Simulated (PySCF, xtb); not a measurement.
Si(H)2(vinyl)2 (C4H8Si), SMILES [SiH2](C=C)C=C.

GFN2-xTB (xtb) at its own geometry gives an orbital gap of 4.23 eV and a dipole moment of 0.23 D.

Geometry: B3LYP-D3(BJ)/def2-SVP. One conformer was computed; it need not be the lowest.

### Question
What does PBE/def2-TZVP (PySCF) give? (The exact figures need the calculation; the answer reports its results.)

### Answer
gap 4.97 eV (levels -6.68 and -1.71 eV), dipole 0.72 D.
